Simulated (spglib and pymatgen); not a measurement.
A powder of Mg₂Al₂Se₅ is trigonal.

Simulated powder pattern, Cu Kα, λ = 1.54184 Å (kinematic, ideal powder, no thermal factors, no anomalous dispersion; the 18 strongest lines at most, above 1 %, up to 2θ = 90°):

| 2θ (°) | I/Imax (%) |
|---|---|
| 5.41 | 26 |
| 21.76 | 15 |
| 26.48 | 25 |
| 27.04 | 34 |
| 27.30 | 33 |
| 28.68 | 94 |
| 31.24 | 100 |
| 34.53 | 58 |
| 46.74 | 74 |
| 47.40 | 80 |
| 54.97 | 28 |
| 55.76 | 14 |
| 57.29 | 17 |
| 68.76 | 26 |
| 76.12 | 15 |
| 76.95 | 14 |
| 86.79 | 12 |
| 87.27 | 27 |

**Question.** What lattice and cell parameters give these lines?

**Answer.** Centring P, a = b = 3.887 Å, c = 16.336 Å, α = β = 90.00°, γ = 120.00°. Lines: 5.41° (0001), 21.76° (0004), 26.48° (1 0 -1 0), 27.04° (1 0 -1 1)+(0 1 -1 1), 27.30° (0005), 28.68° (1 0 -1 2)+(0 1 -1 2), 31.24° (0 1 -1 3)+(1 0 -1 3), 34.53° (0 1 -1 4)+(1 0 -1 4), 46.74° (1 1 -2 0), 47.40° (1 0 -1 7)+(0 1 -1 7), 54.97° (1 1 -2 5), 55.76° (0 2 -2 2)+(2 0 -2 2), 57.29° (2 0 -2 3)+(0 2 -2 3), 68.76° (0 2 -2 7)+(2 0 -2 7), 76.12° (1 1 -2 10), 76.95° (1 2 -3 3)+(2 1 -3 3), 86.79° (3 0 -3 0), 87.27° (2 1 -3 7)+(1 2 -3 7). The structure behind the pattern has space group P-3m1 (No. 164); the lines alone need not fix it.

Coordinates from mp-29624 of the Materials Project (computed, not measured). By spglib and pymatgen, symprec 0.01 Å.
